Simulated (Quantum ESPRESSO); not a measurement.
# Convergence test for NaI (P1, 2 atoms in the cell)

```
NaI
1.0
    0.00000     3.21866     3.21866
    3.21866     0.00000     3.21866
    3.21866     3.21866     0.00000
Na I
1 1
Direct
  0.99933   0.99897   0.00380
  0.50067   0.50103   0.49620
```

Level of theory: LDA (PZ), GBRV 1.5 ultrasoft (LDA) pseudopotentials (plane waves; Quantum ESPRESSO).

The starting cell comes from a database of computed structures (which also holds hypothetical and non-ambient phases and stackings), without a prior relaxation at this level. Its atoms were displaced at random from the sites of space group no. 225. Spin-orbit coupling is off.

Held fixed: occupations = fixed; potentials = {Na: na_lda_v1.5.uspp.F.UPF, I: i_lda_v1.uspp.F.UPF}; K_POINTS = automatic 7 7 7 0 0 0; nbnd = 14; conv_thr = 1e-08 Ry; mixing_beta = 0.7. Moved along with it: ecutrho.

ΔF is the free energy per atom less that of the last row (80 Ry).

| ecutwfc | ΔF (meV/atom) | pressure (GPa) | largest force (eV/Å) | gap on the mesh (eV) | plane waves | iterations |
|---|---|---|---|---|---|---|
| 16 Ry | 9362.5 | -159.58 | 0.022 | 3.320 | 531 | 7 |
| 20 Ry | 2471.2 | -55.29 | 0.021 | 3.364 | 688 | 7 |
| 24 Ry | 603.6 | -18.56 | 0.022 | 3.367 | 911 | 6 |
| 28 Ry | 124.8 | -6.16 | 0.023 | 3.369 | 1139 | 6 |
| 32 Ry | 19.6 | -2.38 | 0.023 | 3.369 | 1392 | 6 |
| 36 Ry | 3.5 | -1.50 | 0.023 | 3.370 | 1652 | 6 |
| 40 Ry | 2.5 | -1.39 | 0.023 | 3.370 | 1940 | 6 |
| 46 Ry | 1.92 | -1.41 | 0.023 | 3.370 | 2421 | 6 |
| 52 Ry | 1.29 | -1.39 | 0.023 | 3.370 | 2863 | 6 |
| 60 Ry | 1.17 | -1.40 | 0.023 | 3.370 | 3551 | 6 |
| 70 Ry | 0.51 | -1.41 | 0.023 | 3.370 | 4477 | 6 |
| 80 Ry | 0.00 | -1.39 | 0.023 | 3.370 | 5521 | 6 |

Largest force within 0.005 eV/Å of the last row: from ecutwfc = 16 Ry on, the coarsest one. The value it settles on is 0.023 eV/Å at this level of theory and with the other settings as held.

Gap on the mesh within 0.02 eV of the last row: from ecutwfc = 20 Ry on; the one before it is off by 0.050 eV. The value it settles on is 3.370 eV at this level of theory and with the other settings as held.

The gap is read on the k-point mesh of the run and can differ from the gap over the whole zone at this level.
